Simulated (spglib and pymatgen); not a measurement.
Here is the system:

```yaml
crystal:
  lattice:
    - [-3.04390, 3.04390, 4.32622]
    - [3.04390, -3.04390, 4.32622]
    - [3.04390, 3.04390, -4.32622]
  atoms:
    - { symbol: Ba, position: [0.25000, 0.75000, 0.50000] }
    - { symbol: Ba, position: [0.75000, 0.25000, 0.50000] }
    - { symbol: Eu, position: [0.00000, 0.00000, 0.00000] }
    - { symbol: Ta, position: [0.50000, 0.50000, 0.00000] }
    - { symbol: O, position: [0.24919, 0.28448, 0.53367] }
    - { symbol: O, position: [0.75081, 0.71552, 0.46633] }
    - { symbol: O, position: [0.28448, 0.75081, 0.03529] }
    - { symbol: O, position: [0.71552, 0.24919, 0.96471] }
    - { symbol: O, position: [0.73215, 0.73215, 0.00000] }
    - { symbol: O, position: [0.26785, 0.26785, 0.00000] }
```

Problem. Determine the space group and list the independent atoms.

Solution. Tetragonal, point group 4/m, Pearson symbol tI20; the primitive cell holds 10 atoms. Sites, in one of the equivalent choices of origin:

Space group I4/m (No. 87); a = b = 6.088 Å, c = 8.652 Å, α = β = γ = 90.00°

```json
[
 {"atom": "Ba", "site": "4d", "symmetry": "-4..", "x": "0.0000", "y": "0.5000", "z": "0.2500"},
 {"atom": "Eu", "site": "2a", "symmetry": "4/m..", "x": "0.0000", "y": "0.0000", "z": "0.0000"},
 {"atom": "Ta", "site": "2b", "symmetry": "4/m..", "x": "0.0000", "y": "0.0000", "z": "0.5000"},
 {"atom": "O", "site": "8h", "symmetry": "m..", "x": "0.2845", "y": "0.2492", "z": "0.0000"},
 {"atom": "O", "site": "4e", "symmetry": "4..", "x": "0.0000", "y": "0.0000", "z": "0.2679"}
]
```

The structure is the DFT-relaxed one (GGA, GGA+U or r2SCAN) of Materials Project entry mp-21348. (spglib and pymatgen; tolerance 0.01 Å.)
